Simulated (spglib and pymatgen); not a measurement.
```cif
data_Cs8Pt4Sb8
_chemical_formula_sum 'Cs8 Sb8 Pt4'
_space_group_name_H-M_alt 'Cmcm'
_space_group_IT_number 63
_space_group_name_Hall '-C 2c 2'
_cell_length_a 7.65161
_cell_length_b 15.02961
_cell_length_c 7.01088
_cell_angle_alpha 90.000
_cell_angle_beta 90.000
_cell_angle_gamma 90.000
loop_
_atom_site_label
_atom_site_type_symbol
_atom_site_symmetry_multiplicity
_atom_site_Wyckoff_symbol
_atom_site_fract_x
_atom_site_fract_y
_atom_site_fract_z
_atom_site_occupancy
Cs1 Cs 4 c 0.00000 0.60307 0.25000 1
Cs2 Cs 4 c 0.00000 0.19762 0.25000 1
Sb1 Sb 8 g 0.31634 0.40397 0.25000 1
Pt1 Pt 4 a 0.00000 0.00000 0.00000 1
```

What layers does a cut along (001) meet, and what is the surface unit cell?

Surface mesh 7.652 Å × 8.433 Å, angle 117.0°, area 57.50 Å². The stacking repeats (up to a lateral shift) every 7.011 Å. Layers (atoms within 0.1 Å grouped), per mesh:

```
layer  height (Å)    atoms  gap to next (Å)
-----  ----------  -------  ---------------
1            0.00  Cs2 Sb2             1.75
2            1.75       Pt             1.75
3            3.51  Cs2 Sb2             1.75
4            5.26       Pt             1.75
```

Coordinates from mp-1080614 of the Materials Project (computed, not measured). (spglib and pymatgen; tolerance 0.01 Å.)
